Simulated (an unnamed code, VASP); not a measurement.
# NiTeS (2H NiSTe monolayer) in two plane-wave programs, part 2 of 2

Aim: how closely do two programs agree when they are given the same cell, functional and k mesh? Of the first pair: The structure shown is the start of the unnamed-code relaxation below; VASP solves that cell, so the two are compared at the walk's first step.

VASP 6.6.1 and the unnamed code.

So far. Step 4 (Comparison): The forces differ by 19 meV/Å r.m.s., which is 30.5 % of the r.m.s. force of 0.061 eV/Å (both taken over all components). Where the cell holds vacuum, a pressure given here is an average over it and none of the material. Step 5 (unnamed code: relaxation, PBE): This is the run of step 2 again, met here at its other cell.

### 7. Side by side

What differs besides the data sets and the points named for the pairs above, as far as they apply: the data sets hold 40 valence electrons in the unnamed code (on its default PAW (the set named soft_2) files) and 22 in VASP; the cutoff is 420 eV in the unnamed code and 600 eV in VASP; the unnamed code's pressure holds a Pulay correction, VASP's none. Total energies have different zeros and are not compared.

The two programs side by side:

```tsv
quantity	unnamed code	VASP	difference
pressure (GPa)	0.00	-0.03	+0.03
```

The largest component of a force difference here is 38 meV/Å. Where the cell holds vacuum, a pressure given here is an average over it and none of the material.

### 8. The unnamed code: relaxation, PBE

The two programs are compared at the cell with which this relaxation starts, whose forces are those of its first step.

The structure compared here is the start of the unnamed-code relaxation; VASP solves that cell, so the two are compared at the walk's first step.

input.yaml reads:

```yaml
crystal:
  lattice:
    - [3.12767, 0.0, 0.0]
    - [-1.563835, 2.708642, 0.0]
    - [0.0, 0.0, 16.16]
  atoms:
    - { symbol: Ni, position: [0.0, 0.0, 0.51016464] }
    - { symbol: S, position: [0.33333333, 0.66666667, 0.59262374] }
    - { symbol: Te, position: [0.33333333, 0.66666667, 0.39721161] }
kpoints:
  mp_grid: { grid: [6, 6, 1] }
scf:
  occupations: { method: fermi_dirac, width: 0.05 }
  max_iter: 100
hamiltonian:
  xc: pbe
relax:
  adjacent_minimum: "off"
  f_tol: 0.05
  max_steps: 40
  cell: { fix: [c, alpha, beta] }
```

Started as:

```console
$ dft run input.yaml --threads 4 --pin off --max-ram 10240MiB --backend cpu --events-out ev --progress --plain --runs-dir out
```

Numbers of over 12 decimals in the logs are rounded to 6 here.

Output:

```text
[...]
Crystal: 3 atoms, lattice volume = 136.903 Å³
Basis set: ecut = 420 eV, 2659 PW (Γ), exchange–correlation on 48×48×240 points (8 copies of the dense FFT grid, shifted against one another)
Bands: 24, of which v1, the nominal top of the filled ones, is band 20 counted from 1 (19 counted from 0)
Symmetry: 6 space group operations
[...]
k-points: 7 of 36 (time reversal used)
[...]
P = ⅓ Tr σ = -0.0025 GPa (-0.025 kbar)
--- Relaxed structure (12 steps of the walk, 11 accepted, 2 SCFs on fresh bases) ---
[...]
cell:  # Å, volume = 180.8301 Å³
    - [3.594590, 0, 0]
    - [-1.797295, 3.113007, 0]
    - [0, 0, 16.16]
  atoms:
    - { symbol: Ni, position: [-3.6897708331953713e-17, -2.4671622953265837e-17, 0.510330] }
    - { symbol: S, position: [0.333333, 0.666667, 0.574485] }
    - { symbol: Te, position: [0.333333, 0.666667, 0.415184] }
[key lines of the parts left out:]
SCF converged after 9 iterations
Free energy (F): -13721.815564 eV
Fermi energy:    0.906836 eV
```

It took 10 s on 4 threads of Intel Xeon Platinum 8488C (Sapphire Rapids), shared host; peak memory 0.6 GiB.

### 9. VASP: single point, PBE, start cell, pair 3

The same cell, functional, mesh and smearing now go to VASP, with its own data sets.

INCAR reads:

```
SYSTEM = NiTeS
PREC = Accurate
ENCUT = 520
EDIFF = 1E-06
NELM = 120
ISMEAR = -1
SIGMA = 0.05
LREAL = .FALSE.
ALGO = Normal
GGA = PE
NBANDS = 17
LASPH = .TRUE.
LORBIT = 11
LWAVE = .FALSE.
LCHARG = .FALSE.
ISIF = 2
GGA_COMPAT = .FALSE.
```

POSCAR reads:

```
NiTeS
1.0
    3.1276700000      0.0000000000      0.0000000000
   -1.5638350000      2.7086420000      0.0000000000
    0.0000000000      0.0000000000     16.1600000000
Ni S Te
1 1 1
Direct
    0.0000000000      0.0000000000      0.5101646658
    0.3333332718      0.6666665436      0.5926237624
    0.3333332718      0.6666665436      0.3972116337
```

KPOINTS reads:

```
Automatic mesh
0
Gamma
6 6 1
0 0 0
```

PAW data sets: Ni, S and Te (PBE family, release 64).

Started as:

```console
$ mpirun -np 1 vasp_std
```

Output:

```text
[... set-up lines as in an earlier step ...]
 entering main loop
       N       E                     dE             d eps       ncg     rms          rms(c)
DAV:   1     0.136097993347E+03    0.13610E+03   -0.86587E+03   238   0.106E+03
DAV:   2    -0.518588217735E+00   -0.13662E+03   -0.13117E+03   291   0.228E+02
DAV:   3    -0.135249828349E+02   -0.13006E+02   -0.12758E+02   296   0.770E+01
DAV:   4    -0.139203296753E+02   -0.39535E+00   -0.39422E+00   321   0.141E+01
[...]
DAV:  28    -0.122855022686E+02   -0.21336E-05   -0.32262E-07   200   0.400E-03    0.732E-03
DAV:  29    -0.122855033408E+02   -0.10722E-05   -0.11979E-07   199   0.230E-03    0.275E-03
DAV:  30    -0.122855036581E+02   -0.31728E-06   -0.21278E-08   215   0.164E-03
   1 F= -.12285504E+02 E0= -.12264922E+02  d E =-.411633E-01
```

OUTCAR, selected parts (step 9):

```text
  Total        4.8566415      4.8566427      1.5756283      0.0000000      0.0000000     -0.0000000
  in kB       56.8372089     56.8372226     18.4395568      0.0000000      0.0000000     -0.0000000
  external PRESSURE =      44.0379961 kB  Pullay stress =       0.0000000 kB

 POSITION                                       TOTAL-FORCE (eV/Angst)
 -----------------------------------------------------------------------------------
      0.00000      0.00000      8.24426         0.000000     -0.000000      0.899569
      0.00000      1.80576      9.57680        -0.000000      0.000000     -0.015090
      0.00000      1.80576      6.41894         0.000000     -0.000000     -0.884479
 -----------------------------------------------------------------------------------
    total drift:                               -0.000000      0.000247     -0.000130

  FREE ENERGIE OF THE ION-ELECTRON SYSTEM (eV)
  ---------------------------------------------------
  free  energy   TOTEN  =       -12.2855036581 eV

  energy  without entropy=      -12.2443403310  energy(sigma->0) =      -12.26492199

[... 3 further parts left out ...]
[key lines of the parts left out:]
E-fermi :   0.5774
```

### 10. Differences

What differs besides the data sets and the points named for the pairs above, as far as they apply: the data sets hold 40 valence electrons in the unnamed code (on its default PAW (the set named soft_2) files) and 22 in VASP. Total energies have different zeros and are not compared.

Forces (eV/Å; atoms numbered as in POSCAR):

```tsv
atom	unnamed code x, y, z	VASP x, y, z
Ni1	0.000, 0.000, 0.883	0.000, 0.000, 0.900
S2	0.000, 0.000, -0.016	0.000, 0.000, -0.015
Te3	0.000, 0.000, -0.867	0.000, 0.000, -0.884
```

The forces differ by 8.0 meV/Å r.m.s., which is 1.9 % of the r.m.s. force of 0.421 eV/Å (both taken over all components). Where the cell holds vacuum, a pressure given here is an average over it and none of the material.

### 11. Summary of results

```yaml
r_m_s_force_difference_single_point_pbe_start_cell_pair_1: 19 meV/Å
r_m_s_force_difference_single_point_pbe_cell_relaxed_in_part_pair_2: 17 meV/Å
r_m_s_force_difference_single_point_pbe_start_cell_pair_3: 1.9 % of the r.m.s. force
```

The r.m.s. force difference is 19 meV/Å (single point, PBE, start cell, pair 1), beyond the 12 meV/Å picked in this series as the mark of a large difference. The data sets hold unlike numbers of valence electrons (40 in the unnamed code and 22 in VASP), so part of the differences may come from the potentials. What causes the difference of the single point, PBE, start cell, pair 1 pair stays open here. What causes the difference of the single point, PBE, cell relaxed in part, pair 2 pair stays open here. 1 further pair of this series is not shown here. Such differences can come from data sets, numerical settings and the points named under the comparisons, not from the functional's error against experiment.

[Lines on the potential files, build, host, timing and source positions are cut from VASP's logs without a mark.]

[Logs are printed without paths, hosts, clocks, repeated set-up lines and the standing remarks that a program may print on its own settings, such as how far it seeks lower states.]

[Hosts, paths, dates, database ids (printed as entryN), source tags and the programs' standing remarks are cut or masked in the printed files.]

[VASP runs that did not converge can be left out without a line of their own.]
